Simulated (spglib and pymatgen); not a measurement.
Simulated powder pattern, Co Kα, λ = 1.79026 Å (kinematic, ideal powder, no thermal factors, no anomalous dispersion; the 14 strongest lines at most, above 1 %, up to 2θ = 90°):

```tsv
2θ (°)	I/Imax (%)
17.06	24
24.82	31
27.13	45
37.10	100
38.75	32
46.56	19
49.62	12
50.92	11
51.57	12
56.26	8.6
58.64	12
65.77	14
74.37	21
86.65	9.9
```

### Question
Pick the candidate that matches the pattern.
A) Ca3Hg2, P4/mbm (No. 127), a = b = 8.5333 Å, c = 4.1647 Å, α = β = γ = 90.00°
B) Ca3Hg, Pnma (No. 62), a = 7.9706 Å, b = 10.2918 Å, c = 6.9483 Å, α = β = γ = 90.00°
C) HgI2, Cmc2₁ (No. 36), a = 4.9659 Å, b = 7.4534 Å, c = 13.9967 Å, α = β = γ = 90.00°
D) HgTe, P3₁21 (No. 152), a = b = 4.6554 Å, c = 10.4232 Å, α = β = 90.00°, γ = 120.00°

### Answer
A, Ca3Hg2, P4/mbm (No. 127), a = b = 8.5333 Å, c = 4.1647 Å, α = β = γ = 90.00°

Other candidates: HgTe, DFT-relaxed, Materials Project mp-358; HgI2, DFT-relaxed, Materials Project mp-23173; Ca3Hg, DFT-relaxed, Materials Project mp-1105761.

Coordinates from mp-11288 of the Materials Project (computed, not measured). Analysis: spglib and pymatgen, 0.01 Å.
